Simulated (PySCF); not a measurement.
Gas-phase reaction: VF5 + FO ⇌ VOF3 + 3 F

Energies from PySCF (xtb for GFN2), thermal terms from the rigid-rotor harmonic-oscillator model, ideal gas at 1 bar. † marks an energy on the PBE0/def2-TZVP geometry and frequencies; other levels use their own. MP2 and CCSD(T) freeze the core. Open shells (unrestricted): FO (multiplicity 2), F (multiplicity 2); the rest are closed-shell singlets. GFN2 has no spin-polarisation term. Spin-orbit splitting is ignored; it lowers the true energy and changes the entropy of FO, F. MP2 isn't extrapolated to the basis-set limit. CCSD(T) isn't extrapolated to the basis-set limit. Warning, large T1 diagnostic: VF5, VOF3 (CCSD(T)/def2-TZVPP†).

```json
[
 {"level": "CCSD(T)/def2-TZVPP†", "ΔH°(298 K), kJ": "317"},
 {"level": "GFN2-xTB", "ΔH°(298 K), kJ": "506"},
 {"level": "HF/def2-TZVP†", "ΔH°(298 K), kJ": "[?]"},
 {"level": "M06-2X/def2-TZVP†", "ΔH°(298 K), kJ": "359"},
 {"level": "MP2/def2-SVP†", "ΔH°(298 K), kJ": "[?]"},
 {"level": "r2SCAN/def2-TZVP†", "ΔH°(298 K), kJ": "[?]"}
]
```

### Question
Some entries are withheld; supply them.

### Answer

- HF/def2-TZVP†, ΔH°(298 K), kJ: 19
- MP2/def2-SVP†, ΔH°(298 K), kJ: 207
- r2SCAN/def2-TZVP†, ΔH°(298 K), kJ: 440
